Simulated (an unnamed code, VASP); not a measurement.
## Cross-check of Al8Ga4P11O48 (V_P1) between VASP and the unnamed code

Aim: how closely do two programs agree when they are given the same cell, functional and k mesh? Of the first pair: The structure shown is the start of the unnamed-code relaxation below; VASP solves that cell, so the two are compared at the walk's first step.

Calculated with the unnamed code; plane waves, with VASP 6.6.1 beside it; PBEsol.

**1. Starting point**

The cell holds 71 atoms: 8 Al, 4 Ga, 11 P and 48 O. Its edges and angles: a = 9.916 Å, b = 9.916 Å, c = 11.035 Å, α = 90.6°, β = 90.6°, γ = 60.3°. It derives from Al2GaP3O12 (Al2GaP3O12 (C2)). Nearest the centre at fractional (0.498, 0.732, 0.333): O70 at 1.49 Å, O44 at 1.51 Å, O37 at 1.57 Å, O63 at 1.59 Å, Ga10 at 3.09 Å, Ga12 at 3.10 Å, Al3 at 3.13 Å, Al5 at 3.16 Å. The cell carries charge −5.

Coordinates:

```cif
data_structure
_symmetry_space_group_name_H-M 'P 1'
_symmetry_Int_Tables_number 1
_cell_length_a 9.9156
_cell_length_b 9.9156
_cell_length_c 11.0346
_cell_angle_alpha 90.623
_cell_angle_beta 90.623
_cell_angle_gamma 60.269
_cell_volume 942.03
loop_
_atom_site_label
_atom_site_type_symbol
_atom_site_fract_x
_atom_site_fract_y
_atom_site_fract_z
_atom_site_occupancy
Al1 Al 0.27054 0.50439 0.16820 1
Al2 Al 0.00105 0.22810 0.82878 1
Al3 Al 0.26384 0.00191 0.16513 1
Al4 Al 0.99878 0.73265 0.83699 1
Al5 Al 0.77332 0.49530 0.16681 1
Al6 Al 0.49844 0.22688 0.83330 1
Al7 Al 0.76420 0.00534 0.16570 1
Al8 Al 0.49995 0.73179 0.83705 1
Ga9 Ga 0.23911 0.26309 0.49928 1
Ga10 Ga 0.23422 0.77093 0.50144 1
Ga11 Ga 0.73541 0.26084 0.49996 1
Ga12 Ga 0.72906 0.77204 0.50022 1
P13 P 0.23861 0.26659 0.99867 1
P14 P 0.27326 0.99873 0.66935 1
P15 P 0.50080 0.22609 0.33247 1
P16 P 0.23704 0.76109 0.99722 1
P17 P 0.26924 0.49673 0.66799 1
P18 P 0.73210 0.26758 0.99588 1
P19 P 0.76346 0.00306 0.66975 1
P20 P 0.99632 0.23500 0.33645 1
P21 P 0.73929 0.76328 0.00238 1
P22 P 0.76492 0.49958 0.66775 1
P23 P 0.99841 0.72762 0.32982 1
O24 O 0.21297 0.44903 0.55534 1
O25 O 0.44025 0.35770 0.22859 1
O26 O 0.35917 0.20577 0.89896 1
O27 O 0.05438 0.28993 0.44261 1
O28 O 0.14803 0.06123 0.77199 1
O29 O 0.29739 0.14019 0.10379 1
O30 O 0.20476 0.42715 0.05136 1
O31 O 0.42207 0.36446 0.71283 1
O32 O 0.36484 0.19661 0.37150 1
O33 O 0.07478 0.29655 0.94761 1
O34 O 0.13255 0.07593 0.27998 1
O35 O 0.29848 0.13762 0.62971 1
O36 O 0.20559 0.94779 0.55513 1
O37 O 0.43615 0.85968 0.23231 1
O38 O 0.35772 0.70707 0.89498 1
O39 O 0.04942 0.79712 0.44276 1
O40 O 0.14046 0.56202 0.76680 1
O41 O 0.29363 0.64616 0.10697 1
O42 O 0.20899 0.91672 0.05214 1
O43 O 0.42184 0.87265 0.71528 1
O44 O 0.37302 0.69814 0.37348 1
O45 O 0.08122 0.79252 0.94631 1
O46 O 0.13216 0.58043 0.28808 1
O47 O 0.29593 0.63229 0.62575 1
O48 O 0.71290 0.44951 0.55535 1
O49 O 0.94045 0.35674 0.23545 1
O50 O 0.85737 0.20160 0.89459 1
O51 O 0.54287 0.29583 0.44313 1
O52 O 0.64191 0.06237 0.76506 1
O53 O 0.79680 0.14229 0.09890 1
O54 O 0.70546 0.42676 0.05241 1
O55 O 0.91661 0.37137 0.71908 1
O56 O 0.86361 0.20391 0.37471 1
O57 O 0.57629 0.29447 0.95348 1
O58 O 0.62950 0.07941 0.28787 1
O59 O 0.79989 0.13729 0.62619 1
O60 O 0.71103 0.94571 0.55583 1
O61 O 0.94404 0.85454 0.22914 1
O62 O 0.85554 0.70323 0.89349 1
O63 O 0.54798 0.79653 0.44644 1
O64 O 0.64202 0.56237 0.76498 1
O65 O 0.79549 0.64573 0.09813 1
O66 O 0.70739 0.92570 0.04734 1
O67 O 0.91942 0.86662 0.72001 1
O68 O 0.87291 0.69833 0.37363 1
O69 O 0.58101 0.79202 0.95337 1
O70 O 0.62665 0.58395 0.28376 1
O71 O 0.80386 0.62878 0.63105 1
```

**2. The unnamed code: relaxation, PBEsol**

The unnamed code runs on its default PAW (the set named soft_2) files.

The two programs are compared at the cell with which this relaxation starts, whose forces are those of its first step.

Contents of input.yaml:

```yaml
crystal:
  lattice:
    - [4.28770641, -2.488974, -0.021359]
    - [4.28770641, 2.488974, -0.021359]
    - [-0.08386766, 0.0, 11.03430385]
  atoms:
    - { symbol: Al, position: [0.53742837, 1.00115911, 0.16742231] }
    - { symbol: Al, position: [-0.00115911, 0.46257163, 0.83257769] }
    - { symbol: Ga, position: [0.46687149, 0.53312851, 0.5] }
    - { symbol: P, position: [0.46866256, 0.53133744, 0.0] }
    - { symbol: P, position: [0.53622095, 0.00436425, 0.66739529] }
    - { symbol: P, position: [0.99563575, 0.46377905, 0.33260471] }
    - { symbol: O, position: [0.41491108, 0.90269527, 0.55667821] }
    - { symbol: O, position: [0.88023829, 0.7082051, 0.2316637] }
    - { symbol: O, position: [0.70861373, 0.41177823, 0.89753616] }
    - { symbol: O, position: [0.09730473, 0.58508892, 0.44332179] }
    - { symbol: O, position: [0.2917949, 0.11976171, 0.7683363] }
    - { symbol: O, position: [0.58822177, 0.29138627, 0.10246384] }
    - { symbol: O, position: [0.41696096, 0.8431612, 0.05038338] }
    - { symbol: O, position: [0.84192302, 0.73646143, 0.71622935] }
    - { symbol: O, position: [0.73524119, 0.39921406, 0.37217115] }
    - { symbol: O, position: [0.1568388, 0.58303904, 0.94961662] }
    - { symbol: O, position: [0.26353857, 0.15807698, 0.28377065] }
    - { symbol: O, position: [0.60078595, 0.26475881, 0.62782885] }
  supercell: [2, 2, 1]
  defects: [{ vacancy: 23 }]
total_charge: -5
basis:
  ecutwfc: 420
  xc_grid: 2
hamiltonian:
  xc: pbesol
kpoints:
  mp_grid: { grid: [1, 1, 1], shift: [0.25, 0.25, 0.25] }
magnetization:
  spin_polarized: true
  initial_magnetization: 2
  spin_locking: { lock_magnetization: hard }
scf:
  occupations: { method: fixed }
  max_iter: 80
output:
  forces: true
  charged_corrections: { epsilon: [2.54, 2.5, 2.55], static_epsilon: [5.26, 4.93, 5.05] }
relax:
  f_tol: 0.02
  max_steps: 80
  random_displacement: { amplitude: 0.05, seed: 5443 }
checkpoint:
  write: "../qm5_M2.relax.run"
  compress: false
  write_wavefunctions: true
  write_every: 100000
```

Run with:

```console
$ dft run input.yaml --threads 8 --pin off --max-ram 14131MiB --backend cpu --events-out ev --progress --plain --runs-dir out
```

Numbers of over 12 decimals in the logs are rounded to 6 here.

The program printed:

```text
Engine: dft, aarch64-unknown-linux-gnu
Pseudopotentials: kind: paw
Pseudopotential: Al, paw, valence charge 3, recommended cutoff 420 eV (normal), Al.paw
Pseudopotential: Ga, paw, valence charge 13, recommended cutoff 420 eV (normal), Ga.paw
Pseudopotential: P, paw, valence charge 5, recommended cutoff 420 eV (normal), P.paw
Pseudopotential: O, paw, valence charge 6, recommended cutoff 420 eV (normal), O.paw
Functional definition: PBEsol
  exchange = pbesol_x
  correlation = pbesol_c
Crystal: 71 atoms, lattice volume = 942.028 Å³
Basis set: ecut = 420 eV, 18429 PW (Γ), exchange–correlation on 144×144×150 points (8 copies of the dense FFT grid, shifted against one another)
Bands: 284, of which v1, the nominal top of the filled ones, is band 212 counted from 1 (211 counted from 0)
Symmetry: 1 space group operations
k-points: 1
Non-local potential: Al, projectors of the file, l = 0: 2, l = 1: 2, l = 2: 1
Non-local potential: Ga, projectors of the file, l = 0: 2, l = 1: 2, l = 2: 3, l = 3: 1
Non-local potential: P, projectors of the file, l = 0: 2, l = 1: 2, l = 2: 2
Non-local potential: O, projectors of the file, l = 0: 2, l = 1: 2, l = 2: 1
PAW form: soft (Blöchl's): semilocal exchange-correlation on the pseudo side does not see the compensation charge
PAW frozen core: Al, regenerated for the run's functional, and the local potential with it (the file was generated under x = pbe(κ = 0.804, μ = 0.219515), c = pbe(β = 0.066725))
PAW frozen core: Ga, regenerated for the run's functional, and the local potential with it (the file was generated under x = pbe(κ = 0.804, μ = 0.219515), c = pbe(β = 0.066725))
PAW frozen core: P, regenerated for the run's functional, and the local potential with it (the file was generated under x = pbe(κ = 0.804, μ = 0.219515), c = pbe(β = 0.066725))
PAW frozen core: O, regenerated for the run's functional, and the local potential with it (the file was generated under x = pbe(κ = 0.804, μ = 0.219515), c = pbe(β = 0.066725))
PAW one-centre angular grid: Al, 110 points (default); XC on 64 Gauss nodes
PAW one-centre angular grid: Ga, 590 points (default); XC on 64 Gauss nodes
PAW one-centre angular grid: P, 110 points (default); XC on 64 Gauss nodes
PAW one-centre angular grid: O, 110 points (default); XC on 64 Gauss nodes
Initial density: superposition of atomic densities (chi_scale 0.1, normalization cell, long waves kept (reshape's long-wave potential 0.99 eV rms))
Starting moments: Σ|m| = 2 μB on 71 of 71 sites
Initial wavefunctions: pseudopotential atomic-orbital guess
Functional: x = pbesol(κ = 0.804, μ = 0.123457), c = pbesol(β = 0.046)
SCF iter   1: F=—  HF=-54265.339685 eV  |F-HF|=—  |Δ(HF+E_count)|=         —  Δρ=4.85e-2 (↑4.66e-2 ↓4.85e-2)  dr2=9.62e1  dr2_m=6.17e-1  M=2.000 μB ∫|m|=2.051 μB  β_m=0.30  ethr=3.10e-3  ⟨swp⟩=5.0  Hψ=2012  notcnv=0  defer=136
preconditioner: auto → Resta (q_TF=auto, 2.388 Å⁻¹)  ε∞=3.0  [insulator: Δε(μ)=0.116 eV  Ē_g=17.212 eV  n_scr=218 (ndim 8)  ℏωp=24.5 eV  f_vac=0.035  ε∞_Penn≈3.0]
spin=Collinear: Resta preconditioning applied to the charge; magnetization (m = ρ↑ − ρ↓) channel mixes plain (no charge-response kernel on spin).
SCF iter   2: F=—  HF=-54245.587077 eV  |F-HF|=—  |Δ(HF+E_count)|=    1.98e1  Δρ=3.02e-2 (↑2.56e-2 ↓3.02e-2)  dr2=3.10e1  dr2_m=5.05e-1  M=2.000 μB ∫|m|=2.051 μB  β_m=0.44  ethr=3.10e-3  ⟨swp⟩=3.0  Hψ=1001  notcnv=0  defer=140
SCF iter   3: F=—  HF=-54241.623407 eV  |F-HF|=—  |Δ(HF+E_count)|=    3.96e0  Δρ=3.90e-2 (↑2.00e-2 ↓3.90e-2)  dr2=4.13e1  dr2_m=1.11e0  M=2.000 μB ∫|m|=2.117 μB  β_m=0.36  ethr=3.10e-3  ⟨swp⟩=4.0  Hψ=956  notcnv=0  defer=140
SCF iter   4: F=—  HF=-54238.713563 eV  |F-HF|=—  |Δ(HF+E_count)|=    2.91e0  Δρ=1.79e-2 (↑1.09e-2 ↓1.79e-2)  dr2=7.39e0  dr2_m=3.22e-1  M=2.000 μB ∫|m|=2.071 μB  β_m=0.37  ethr=3.10e-3  ⟨swp⟩=3.0  Hψ=920  notcnv=0  defer=139
SCF iter   5: F=—  HF=-54238.079034 eV  |F-HF|=—  |Δ(HF+E_count)|=   6.35e-1  Δρ=1.81e-2 (↑6.86e-3 ↓1.81e-2)  dr2=6.43e0  dr2_m=4.59e-1  M=2.000 μB ∫|m|=2.078 μB  β_m=0.31  ethr=1.74e-3  ⟨swp⟩=2.5  Hψ=693  notcnv=0  defer=140
SCF iter   6: F=—  HF=-54237.718830 eV  |F-HF|=—  |Δ(HF+E_count)|=   3.60e-1  Δρ=1.04e-2 (↑3.75e-3 ↓1.04e-2)  dr2=1.68e0  dr2_m=2.13e-1  M=2.000 μB ∫|m|=2.090 μB  β_m=0.43  ethr=1.52e-3  ⟨swp⟩=2.0  Hψ=751  notcnv=0  defer=140
SCF iter   7: F=—  HF=-54237.703043 eV  |F-HF|=—  |Δ(HF+E_count)|=   1.58e-2  Δρ=1.37e-2 (↑1.88e-3 ↓1.37e-2)  dr2=2.22e0  dr2_m=4.32e-1  M=2.000 μB ∫|m|=2.166 μB  β_m=0.61  ethr=3.96e-4  ⟨swp⟩=3.0  Hψ=625  notcnv=0  defer=140
SCF iter   8: F=—  HF=-54237.819757 eV  |F-HF|=—  |Δ(HF+E_count)|=   1.17e-1  Δρ=1.33e-2 (↑1.43e-3 ↓1.33e-2)  dr2=3.31e0  dr2_m=3.62e-1  M=2.000 μB ∫|m|=2.208 μB  β_m=0.52  ethr=3.96e-4  ⟨swp⟩=2.5  Hψ=760  notcnv=0  defer=140
[...]
k-point 0 ↓: bands = [... 208 lower, 3.1305, 3.2739, 3.4860, 3.5336, 6.3002, 7.6961, 8.2511, 8.6022, ... 68 higher]
--- Relaxed structure (60 steps of the walk, 55 accepted, 0 SCFs on fresh bases) ---
  F+E_penalty+E_count = -54251.53089321 eV   max|allowed force component| = 1.662e-2 eV/Å
  atoms:
    - { symbol: Al, position: [0.317441, 0.493571, 0.204799] }
    - { symbol: Al, position: [0.00199285, 0.269431, 0.838039] }
    - { symbol: Ga, position: [0.247928, 0.247476, 0.498961] }
    - { symbol: P, position: [0.257280, 0.288945, -0.00289294] }
    - { symbol: P, position: [0.243307, 0.00683877, 0.677151] }
    - { symbol: P, position: [0.530765, 0.192276, 0.334247] }
    - { symbol: O, position: [0.220685, 0.432019, 0.556924] }
    - { symbol: O, position: [0.467173, 0.295922, 0.221126] }
    - { symbol: O, position: [0.395199, 0.210760, 0.911385] }
    - { symbol: O, position: [0.062694, 0.289147, 0.434355] }
    - { symbol: O, position: [0.140590, 0.082499, 0.790771] }
    - { symbol: O, position: [0.269577, 0.167284, 0.089332] }
    - { symbol: O, position: [0.249549, 0.429385, 0.061282] }
    - { symbol: O, position: [0.419331, 0.366134, 0.724101] }
    - { symbol: O, position: [0.403087, 0.161649, 0.386014] }
    - { symbol: O, position: [0.105091, 0.342360, 0.921736] }
    - { symbol: O, position: [0.117083, 0.093200, 0.268090] }
    - { symbol: O, position: [0.291626, 0.124525, 0.629904] }
    - { symbol: Al, position: [0.274287, 1.010237, 0.164086] }
    - { symbol: Al, position: [0.00995174, 0.730769, 0.838603] }
    - { symbol: Ga, position: [0.273073, 0.702020, 0.454499] }
    - { symbol: P, position: [0.249043, 0.756788, 0.014021] }
    - { symbol: P, position: [0.277160, 0.495230, 0.662892] }
    - { symbol: O, position: [0.158305, 0.961813, 0.586117] }
    - { symbol: O, position: [0.455956, 0.880585, 0.215320] }
    - { symbol: O, position: [0.368184, 0.696476, 0.910947] }
    - { symbol: O, position: [0.067462, 0.758879, 0.429903] }
    - { symbol: O, position: [0.145251, 0.571450, 0.756427] }
    - { symbol: O, position: [0.316086, 0.647243, 0.121486] }
    - { symbol: O, position: [0.211628, 0.920388, 0.053568] }
    - { symbol: O, position: [0.396152, 0.868179, 0.722192] }
    - { symbol: O, position: [0.403270, 0.540324, 0.349777] }
    - { symbol: O, position: [0.099055, 0.766651, 0.963822] }
    - { symbol: O, position: [0.138072, 0.551452, 0.273542] }
    - { symbol: O, position: [0.313596, 0.616886, 0.611811] }
    - { symbol: Al, position: [0.771781, 0.518758, 0.193665] }
    - { symbol: Al, position: [0.548121, 0.217575, 0.826050] }
    - { symbol: Ga, position: [0.627668, 0.428252, 0.405096] }
    - { symbol: P, position: [0.748043, 0.274426, 0.024884] }
    - { symbol: P, position: [0.759509, 0.015227, 0.698042] }
    - { symbol: P, position: [0.995644, 0.252042, 0.319581] }
[...]
- { symbol: Al, position: [0.793274, 0.978245, 0.167214] }
    - { symbol: Al, position: [0.499462, 0.728977, 0.829049] }
    - { symbol: Ga, position: [0.541348, 0.800507, 0.365777] }
    - { symbol: P, position: [0.738360, 0.764459, -0.00737394] }
    - { symbol: P, position: [0.744634, 0.510702, 0.661565] }
    - { symbol: P, position: [1.002603, 0.708124, 0.319606] }
[...]
- { symbol: O, position: [0.632779, 0.548572, 0.773613] }
    - { symbol: O, position: [0.782871, 0.646421, 0.094180] }
    - { symbol: O, position: [0.722623, 0.915654, 0.044695] }
    - { symbol: O, position: [0.922368, 0.894605, 0.751976] }
    - { symbol: O, position: [0.861201, 0.695749, 0.342132] }
    - { symbol: O, position: [0.584158, 0.797450, 0.935622] }
    - { symbol: O, position: [0.654393, 0.578184, 0.321087] }
    - { symbol: O, position: [0.756228, 0.647575, 0.623451] }
```

Run time: 16 min. Hardware: 8 threads of Arm Neoverse V2, shared host; peak memory 3.1 GiB.

The column dr2 measures how far the density is from self-consistency, as an energy; F and HF (Harris–Foulkes) agree once it is small.

[end of part 1 of 3]

[Lines on the potential files, build, host, timing and source positions are cut from VASP's logs without a mark.]

[Logs are printed without paths, hosts, clocks, repeated set-up lines and the standing remarks that a program may print on its own settings, such as how far it seeks lower states.]

[Hosts, paths, dates, database ids (printed as entryN), source tags and the programs' standing remarks are cut or masked in the printed files.]

[VASP runs that did not converge can be left out without a line of their own.]
